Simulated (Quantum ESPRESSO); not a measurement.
Field gradients of KTaSO2 from a PBE PAW density (pw.x of a modified build of Quantum ESPRESSO, JTH datasets) with the all-electron reconstruction of Petrilli and co-workers, 22.5 Ha, k-mesh 6×6×6 through Γ:

```
CELL_PARAMETERS angstrom
      4.04360     0.00000     0.00000
      0.00000     4.90666     0.00000
      0.00000     0.00000     4.04360
ATOMIC_POSITIONS crystal
  K  0.50000 0.50000 0.50000
  Ta 0.00000 0.00000 0.00000
  S  0.00000 0.50000 0.00000
  O  0.50000 0.00000 0.00000
  O  0.00000 0.00000 0.50000
```
The cell was made here from a computed Materials Project entry: one of 3 O replaced by S, cell and atoms relaxed (PBE without dispersion, pw.x of Quantum ESPRESSO, symmetry kept). The parent is KTaO3 in Pm-3m. The swapped cell is a model, not a known phase. Stability against distortions was not tested. The run has no spin polarisation.

Vzz is the sum of three terms, each taken along its main axis: the smooth valence density, the ions (nucleus and frozen core) with the augmentation charges of all other spheres, and the all-electron minus smooth density in the atom's own sphere. The split hangs on the datasets.  Cores are frozen. Against all-electron runs on small test molecules, this scheme's |Vzz| missed by +10 % on K, −3 % on S, −2 to +6 % on O. Ta had no test against all-electron runs. Spin–orbit coupling is left out, a limit on Ta.

| site | smooth valence density | ions and other spheres | own sphere | Vzz (a.u.) |
|---|---|---|---|---|
| K (atom 1) | 0.045 | -0.028 | ? | ? |
| Ta (atom 2) | 0.152 | -0.141 | ? | ? |
| S (atom 3) | -0.156 | 0.184 | ? | ? |
| O (atoms 4, 5) | 0.157 | -0.240 | ? | ? |

Task: Some entries are withheld; supply them.

Result: 
- K (atom 1), own sphere: 0.303
- K (atom 1), Vzz (a.u.): 0.319
- Ta (atom 2), own sphere: 3.507
- Ta (atom 2), Vzz (a.u.): 3.518
- S (atom 3), own sphere: 0.796
- S (atom 3), Vzz (a.u.): 0.824
- O (atoms 4, 5), own sphere: -0.243
- O (atoms 4, 5), Vzz (a.u.): -0.327
